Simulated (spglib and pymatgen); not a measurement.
```cif
data_Fe11Si5
_chemical_formula_sum 'Fe11 Si5'
_space_group_name_H-M_alt 'Pm-3m'
_space_group_IT_number 221
_space_group_name_Hall '-P 4 2 3'
_cell_length_a 5.53221
_cell_length_b 5.53221
_cell_length_c 5.53221
_cell_angle_alpha 90.000
_cell_angle_beta 90.000
_cell_angle_gamma 90.000
loop_
_atom_site_label
_atom_site_type_symbol
_atom_site_symmetry_multiplicity
_atom_site_Wyckoff_symbol
_atom_site_fract_x
_atom_site_fract_y
_atom_site_fract_z
_atom_site_occupancy
Fe1 Fe 8 g 0.25282 0.25282 0.25282 1
Fe2 Fe 3 d 0.00000 0.00000 0.50000 1
Si1 Si 1 b 0.50000 0.50000 0.50000 1
Si2 Si 3 c 0.00000 0.50000 0.50000 1
Si3 Si 1 a 0.00000 0.00000 0.00000 1
```

**Question.** List the strongest reflections for neutron radiation (λ = 1.5401 Å).

**Answer.** Simulated powder pattern, neutron, λ = 1.5401 Å (kinematic, ideal powder, no thermal factors, coherent scattering alone; the 30 strongest lines at most, above 1 %, up to 2θ = 90°):

| 2θ (°) | d (Å) | I/Imax (%) | hkl |
|---|---|---|---|
| 27.90 | 3.194 | 2.7 | (111) |
| 32.33 | 2.766 | 4.3 | (200) |
| 46.37 | 1.956 | 100 | (220) |
| 54.99 | 1.668 | 2.5 | (311) |
| 57.66 | 1.597 | 2.1 | (222) |
| 67.67 | 1.383 | 28 | (400) |
| 74.71 | 1.269 | 1.6 | (331) |
| 77.00 | 1.237 | 4.2 | (420) |
| 85.99 | 1.129 | 84 | (422) |

The structure is the DFT-relaxed one (GGA, GGA+U or r2SCAN) of Materials Project entry mp-19800. (spglib and pymatgen; tolerance 0.01 Å.)
